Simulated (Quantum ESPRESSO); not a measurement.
Electric field gradients in CsRb₂ScF₆

```xyz
10
Lattice="0.0000 4.8430 4.8430 4.8430 0.0000 4.8430 4.8430 4.8430 0.0000" Properties=species:S:1:pos:R:3 pbc="T T T"
Cs     4.8430     4.8430     4.8430
Rb     7.2644     7.2644     7.2644
Rb     2.4215     2.4215     2.4215
Sc     0.0000     0.0000     0.0000
F      2.0369     4.8430     4.8430
F      7.6490     4.8430     4.8430
F      4.8430     2.0369     4.8430
F      4.8430     7.6490     4.8430
F      4.8430     4.8430     2.0369
F      4.8430     4.8430     7.6490
```
The cell comes from the Materials Project (a computed structure). It is CsRb2ScF6 in Fm-3m; whether this form has been observed was not checked. Stability against distortions was not tested. The run has no spin polarisation.

Convention: |Vzz| is the largest principal value, η_Q = (Vxx − Vyy)/Vzz, |C_Q| = |eQVzz/h|. Cores are frozen. Against all-electron runs on small test molecules, this scheme's |Vzz| missed by −6 to +4 % (−29 % in KF) on F.

Quadrupole moments taken as inputs (sizes, barn, from the tables of PySCF and pymatgen): ¹³³Cs 0.00343, ⁸⁵Rb 0.276, ⁴⁵Sc 0.22.

What do the calculations give at each independent site (field gradients by PBE PAW (JTH datasets; density from pw.x of a modified build of Quantum ESPRESSO, gradients reconstructed from it by a script), 22.5 Ha, k-mesh 4×4×4 through Γ)?


```tsv
site	site symmetry	Vzz (a.u.)	η_Q	∣C_Q∣ (MHz)
Cs (atom 1)	m-3m	0	–	0 (¹³³Cs)
Rb (atoms 2, 3)	-43m	0	–	0 (⁸⁵Rb)
Sc (atom 4)	m-3m	0	–	0 (⁴⁵Sc)
F (atoms 5, 6, 7, 8, 9, 10)	4mm	0.133	0.00	–
```
